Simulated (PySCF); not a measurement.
BeF, SMILES [Be+][F], charge +1. Atoms are numbered in the order given.

```xyz
2

Be     0.0000     0.0000    -0.9123
F      0.0000     0.0000     0.4055
```
Charge +1, spin multiplicity 1.

The structure is a stationary point at PBE0-D3(BJ)/def2-TZVPD. The spin state was assumed, not searched.

Method: PBE/def2-TZVPD run with PySCF.

ESP charges are fitted to the potential on shells at 1.4 to 2.0 van der Waals radii. Atomic charges (e):

| atom | IAO | meta-Löwdin | ESP fit |
|---|---|---|---|
| Be1 | 1.87 | 1.73 | 1.48 |
| F2 | -0.87 | -0.73 | -0.48 |
